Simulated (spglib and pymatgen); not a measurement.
```cif
data_Co28Ga64Hf24
_chemical_formula_sum 'Hf24 Ga64 Co28'
_space_group_name_H-M_alt 'Fm-3m'
_space_group_IT_number 225
_space_group_name_Hall '-F 4 2 3'
_cell_length_a 12.01276
_cell_length_b 12.01276
_cell_length_c 12.01276
_cell_angle_alpha 90.000
_cell_angle_beta 90.000
_cell_angle_gamma 90.000
loop_
_atom_site_label
_atom_site_type_symbol
_atom_site_symmetry_multiplicity
_atom_site_Wyckoff_symbol
_atom_site_fract_x
_atom_site_fract_y
_atom_site_fract_z
_atom_site_occupancy
Hf1 Hf 24 e 0.00000 0.00000 0.30490 1
Ga1 Ga 32 f 0.12064 0.12064 0.12064 1
Ga2 Ga 32 f 0.33999 0.33999 0.33999 1
Co1 Co 4 a 0.00000 0.00000 0.00000 1
Co2 Co 24 d 0.00000 0.25000 0.25000 1
```

Task: Compute the powder pattern for Cu Kα radiation (λ = 1.54184 Å).

Result: Simulated powder pattern, Cu Kα, λ = 1.54184 Å (kinematic, ideal powder, no thermal factors, no anomalous dispersion; the 30 strongest lines at most, above 1 %, up to 2θ = 90°):

| 2θ (°) | d (Å) | I/Imax (%) | hkl |
|---|---|---|---|
| 12.76 | 6.936 | 8.6 | (111) |
| 14.75 | 6.006 | 4.2 | (200) |
| 20.92 | 4.247 | 3.8 | (220) |
| 24.58 | 3.622 | 2.2 | (311) |
| 25.69 | 3.468 | 13 | (222) |
| 29.75 | 3.003 | 2.5 | (400) |
| 32.49 | 2.756 | 22 | (331) |
| 33.36 | 2.686 | 5.2 | (420) |
| 36.65 | 2.452 | 33 | (422) |
| 38.96 | 2.312 | 100 | (511)+(333) |
| 42.57 | 2.124 | 87 | (440) |
| 44.63 | 2.031 | 4.3 | (531) |
| 45.29 | 2.002 | 24 | (600)+(442) |
| 54.56 | 1.682 | 8.6 | (551)+(711) |
| 55.13 | 1.666 | 2.2 | (640) |
| 59.07 | 1.564 | 20 | (731)+(553) |
| 61.78 | 1.502 | 7.5 | (800) |
| 63.38 | 1.468 | 7.5 | (733) |
| 63.90 | 1.457 | 3.6 | (644)+(820) |
| 65.99 | 1.416 | 27 | (822)+(660) |
| 67.53 | 1.387 | 14 | (555)+(751) |
| 71.56 | 1.319 | 7.8 | (753)+(911) |
| 72.06 | 1.311 | 11 | (842) |
| 75.50 | 1.259 | 1.6 | (931) |
| 77.92 | 1.226 | 4.7 | (844) |
| 79.37 | 1.207 | 20 | (933)+(771) |
| 81.76 | 1.178 | 6.7 | (862)+(10 2 0) |
| 83.19 | 1.161 | 16 | (773)+(951) |
| 83.66 | 1.156 | 5.6 | (666)+(10 2 2) |
| 87.45 | 1.115 | 5.7 | (10 4 0) |

The structure is the DFT-relaxed one (GGA, GGA+U or r2SCAN) of Materials Project entry mp-1193188. Analysis: spglib and pymatgen, 0.01 Å.
